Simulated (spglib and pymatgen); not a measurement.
## ErFeO3 in Pnma

Space group Pnma (No. 62); a = 5.5855 Å, b = 7.5929 Å, c = 5.2348 Å, α = β = γ = 90.00°

| atom | site | symmetry | x | y | z |
|---|---|---|---|---|---|
| Er | 4c | .m. | 0.0727 | 0.2500 | 0.9796 |
| Fe | 4b | -1 | 0.0000 | 0.0000 | 0.5000 |
| O | 8d | 1 | 0.1918 | 0.5619 | 0.1883 |
| O | 4c | .m. | 0.4541 | 0.2500 | 0.1220 |

Problem. Decompose the zone-centre vibrations into irreducible representations and say which are IR or Raman active.

Solution. Point group mmm, 20 atoms in the primitive cell, 60 modes. Γ = 7Ag + 5B1g + 7B2g + 5B3g + 8Au + 10B1u + 8B2u + 10B3u. Acoustic: B1u + B2u + B3u. IR active: 9B1u + 7B2u + 9B3u. Raman active: 7Ag + 5B1g + 7B2g + 5B3g. Silent: 8Au. (Labels as in phonopy's character tables, standard setting.)

Structure: Materials Project mp-19935, relaxed with DFT. (spglib and pymatgen; tolerance 0.01 Å.)
